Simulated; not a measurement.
System: C5H11O, net charge -1, singlet state. It need not be the lowest isomer of its formula. Whether it binds its extra electron was not tested at this geometry. 
Geometry from a B3LYP-D3(BJ)/def2-TZVP optimisation:
SMILES: CC(C)CC[O-]
```xyz
17

C     -1.9556     0.9123     0.8135
C     -0.8384    -0.0951     0.5307
C     -1.4168    -1.3477    -0.1331
C      0.3043     0.5136    -0.2892
C      1.6926    -0.2062    -0.1576
O      2.6577     0.3289    -0.8813
H     -2.3986     1.2682    -0.1228
H     -1.5702     1.7851     1.3464
H     -2.7609     0.4733     1.4161
H     -0.4128    -0.3989     1.4978
H     -2.1719    -1.8299     0.4991
H     -1.8944    -1.0876    -1.0843
H     -0.6275    -2.0698    -0.3434
H      0.0384     0.5355    -1.3540
H      0.4703     1.5545     0.0130
H      1.8722    -0.2180     0.9728
H      1.4772    -1.3054    -0.3760
```
Charge -1, spin multiplicity 1.

Basis-set convergence of Hartree-Fock and CCSD correlation energies (hartree) with the program. Cores are frozen in the correlated levels unless marked. No spin-orbit coupling. Non-relativistic. This anion needs diffuse functions, which these sets lack.

| basis | functions | E(HF) | E(corr, CCSD) |
|---|---|---|---|
| cc-pVDZ | 139 | -270.55549 | -0.99183 |
| cc-pVTZ | 334 | -270.64436 | -1.19354 |
| cc-pVQZ | 660 | ? | ? |

Problem. Some entries are withheld; supply them.

Solution. 
- cc-pVQZ, E(HF): -270.66731
- cc-pVQZ, E(corr, CCSD): -1.25656
